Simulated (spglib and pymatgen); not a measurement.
This cell was written in a non-standard basis with a shifted origin.

```
Sr2CaWO6
1.0
    4.18760     8.37521     4.18760
    4.18760     4.18760     0.00000
   -4.18760    -4.18760    -8.37521
Ca O Sr W
1 6 2 1
Direct
  0.85125   0.65220   0.85482
  0.31583   0.45533   0.58711
  0.38667   0.84907   0.12253
  0.31583   0.91991   0.58711
  0.38667   0.38449   0.12253
  0.85125   0.91991   0.12253
  0.85125   0.38449   0.58711
  0.85125   0.90220   0.60482
  0.85125   0.40220   0.10482
  0.85125   0.15220   0.35482
```

**Question.** Determine the space group and list the independent atoms.

**Answer.** Cubic, point group m-3m, Pearson symbol cF40; the primitive cell holds 10 atoms. Sites, in one of the equivalent choices of origin:

Space group Fm-3m (No. 225); a = b = c = 8.3752 Å, α = β = γ = 90.00°

```
atom  site  symmetry       x       y       z
----  ----  --------  ------  ------  ------
Sr      8c      -43m  0.2500  0.2500  0.2500
Ca      4b      m-3m  0.5000  0.5000  0.5000
W       4a      m-3m  0.0000  0.0000  0.0000
O      24e      4m.m  0.0000  0.0000  0.2323
```

Coordinates from mp-18981 of the Materials Project (computed, not measured). By spglib and pymatgen, symprec 0.01 Å.
